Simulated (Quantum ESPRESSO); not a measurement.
# Quantum ESPRESSO run on the (111) slab of Ca (cut from a parent of space group no. 225; 2 atoms in the cell): self-consistent single point

Computed with PBEsol, GBRV 1.5 ultrasoft (PBESOL) pseudopotentials (plane waves; Quantum ESPRESSO 7.5).

Input as run:

```fortran
&CONTROL
    calculation = 'scf'
    outdir = './work'
    pseudo_dir = './'
    tprnfor = .true.
    tstress = .true.
/
&SYSTEM
    ibrav = 0
    nat = 2
    ntyp = 1
    ecutwfc = 40
    ecutrho = 200
    occupations = 'smearing'
    smearing = 'gaussian'
    degauss = 0.0073499
/
&ELECTRONS
    conv_thr = 1.0d-8
    mixing_beta = 0.5
    mixing_mode = 'local-TF'
/
ATOMIC_SPECIES
Ca    40.0780  ca_pbesol_v1.uspp.F.UPF
CELL_PARAMETERS {bohr}
   7.47857739     0.00000000     0.00000000
   3.73928870     6.47663801     0.00000000
   0.00000000     0.00000000    32.56242832
ATOMIC_POSITIONS {alat}
Ca    0.00000000    0.00000000    1.76879840
Ca    0.50000000    0.28867514    2.58529551
K_POINTS {automatic}
5 5 1  0 0 0
```

The program printed (abridged):

```
     Message from routine setup:
     using ibrav=0 with symmetry is DISCOURAGED, use correct ibrav instead
     G-vector sticks info
     --------------------
     sticks:   dense  smooth     PW     G-vecs:    dense   smooth      PW
     Sum         769     613    187                75351    53759    8465

     bravais-lattice index     =            0
     lattice parameter (alat)  =       7.4786  a.u.
     unit-cell volume          =    1577.1950 (a.u.)^3
     number of atoms/cell      =            2
     number of atomic types    =            1
     number of electrons       =        20.00
     number of Kohn-Sham states=           14
     kinetic-energy cutoff     =      40.0000  Ry
     charge density cutoff     =     200.0000  Ry
     scf convergence threshold =      1.0E-08
     mixing beta               =       0.5000
     number of iterations used =            8  local-TF  mixing
     Exchange-correlation= SLA  PW   PSX  PSC
                           (   1   4  10   8   0   0   0)

     crystal axes: (cart. coord. in units of alat)
               a(1) = (   1.000000   0.000000   0.000000 )
               a(2) = (   0.500000   0.866025   0.000000 )
               a(3) = (   0.000000   0.000000   4.354094 )

     reciprocal axes: (cart. coord. in units 2 pi/alat)
               b(1) = (  1.000000 -0.577350  0.000000 )
               b(2) = (  0.000000  1.154701  0.000000 )
               b(3) = (  0.000000  0.000000  0.229669 )

     ./ca_pbesol_v1.uspp.F.UPF
     Pseudo is Ultrasoft + core correction, Zval = 10.0
     Using radial grid of  845 points,  6 beta functions with:
     Q(r) pseudized with  8 coefficients,  rinner =    1.500   1.500   1.500
                                                       1.500   1.500

     atomic species   valence    mass     pseudopotential
     Ca               10.00    40.07800     Ca( 1.00)

     12 Sym. Ops., with inversion, found ( 6 have fractional translation)

   Cartesian axes

     site n.     atom                  positions (alat units)
         1        Ca     tau(   1) = (   0.0000000   0.0000000   1.7687984  )
         2        Ca     tau(   2) = (   0.5000000   0.2886751   2.5852955  )

     number of k points=     5  Gaussian smearing, width (Ry)=  0.0073
                       cart. coord. in units 2pi/alat
        k(    1) = (   0.0000000   0.0000000   0.0000000), wk =   0.0800000
        k(    2) = (   0.0000000   0.2309401   0.0000000), wk =   0.4800000
        k(    3) = (   0.0000000   0.4618802   0.0000000), wk =   0.4800000
        k(    4) = (   0.2000000   0.3464102   0.0000000), wk =   0.4800000
        k(    5) = (   0.2000000  -0.5773503   0.0000000), wk =   0.4800000

     Dense  grid:    75351 G-vectors     FFT dimensions: (  36,  36, 150)

     Smooth grid:    53759 G-vectors     FFT dimensions: (  36,  36, 135)

     Initial potential from superposition of free atoms

     starting charge      19.9896, renormalised to      20.0000

     negative rho (up, down):  1.338E-05 0.000E+00

     Self-consistent Calculation

     iteration #  1     ecut=    40.00 Ry     beta= 0.50
     Davidson diagonalization with overlap
     ethr =  1.00E-02,  avg # of iterations =  2.4

     Threshold (ethr) on eigenvalues was too large:
     Diagonalizing with lowered threshold

     Davidson diagonalization with overlap
     ethr =  6.54E-04,  avg # of iterations =  3.8

     total energy              =    -149.64066372 Ry
     estimated scf accuracy    <       0.15758154 Ry

     iteration #  2     ecut=    40.00 Ry     beta= 0.50
     Davidson diagonalization with overlap
     ethr =  7.88E-04,  avg # of iterations =  1.0

     total energy              =    -149.60820549 Ry
     estimated scf accuracy    <       0.09187451 Ry

     iteration #  3     ecut=    40.00 Ry     beta= 0.50
     Davidson diagonalization with overlap
     ethr =  4.59E-04,  avg # of iterations =  3.8

     total energy              =    -149.62405863 Ry
     estimated scf accuracy    <       0.01499730 Ry

   [... 9 blocks of this kind left out ...]

     iteration # 13     ecut=    40.00 Ry     beta= 0.50
     Davidson diagonalization with overlap
     ethr =  3.33E-09,  avg # of iterations =  1.4

     negative rho (up, down):  3.200E-06 0.000E+00

     total energy              =    -149.62726824 Ry
     estimated scf accuracy    <       0.00000005 Ry

     iteration # 14     ecut=    40.00 Ry     beta= 0.50
     Davidson diagonalization with overlap
     ethr =  2.27E-10,  avg # of iterations =  3.0

     negative rho (up, down):  2.840E-06 0.000E+00

     End of self-consistent calculation

          k = 0.0000 0.0000 0.0000 (  6755 PWs)   bands (ev):

   -42.1067 -42.1011 -23.2530 -23.1950 -23.0758 -23.0758 -23.0676 -23.0676
    -3.3289  -2.0212   0.1062   0.8490   1.6948   2.2792

          k = 0.0000 0.2309 0.0000 (  6785 PWs)   bands (ev):

   -42.1036 -42.0990 -23.2446 -23.1968 -23.1062 -23.0987 -23.0845 -23.0742
    -2.7589  -1.4574   0.3110   1.0771   1.6346   1.8903

   [... 3 blocks of this kind left out ...]

     the Fermi energy is     0.0391 ev

!    total energy              =    -149.62726825 Ry
     estimated scf accuracy    <          5.1E-09 Ry
     smearing contrib. (-TS)   =      -0.00027939 Ry
     internal energy E=F+TS    =    -149.62698886 Ry

     The total energy is F=E-TS. E is the sum of the following terms:
     one-electron contribution =    -326.48973386 Ry
     hartree contribution      =     160.03543828 Ry
     xc contribution           =     -23.17002687 Ry
     ewald contribution        =      39.99733359 Ry

     convergence has been achieved in  14 iterations

     negative rho (up, down):  2.840E-06 0.000E+00

     Forces acting on atoms (cartesian axes, Ry/au):

     atom    1 type  1   force =     0.00000000    0.00000000    0.01294757
     atom    2 type  1   force =     0.00000000    0.00000000   -0.01294757

     Total force =     0.018311     Total SCF correction =     0.000352

     negative rho (up, down):  2.840E-06 0.000E+00
          total   stress  (Ry/bohr**3)                   (kbar)     P=       -4.72
  -0.00002279   0.00000000  -0.00000000           -3.35        0.00       -0.00
   0.00000000  -0.00002279  -0.00000000            0.00       -3.35       -0.00
  -0.00000000  -0.00000000  -0.00005067           -0.00       -0.00       -7.45

   JOB DONE.
```

The run converged in 14 iterations.

The starting cell has typed, rounded lattice constants, without a prior relaxation at this level. The slab is cut from that crystal, and its faces are unrelaxed. Its lattice was rescaled by up to half a per cent.

Cost on one core of a shared machine: roughly 30 s.
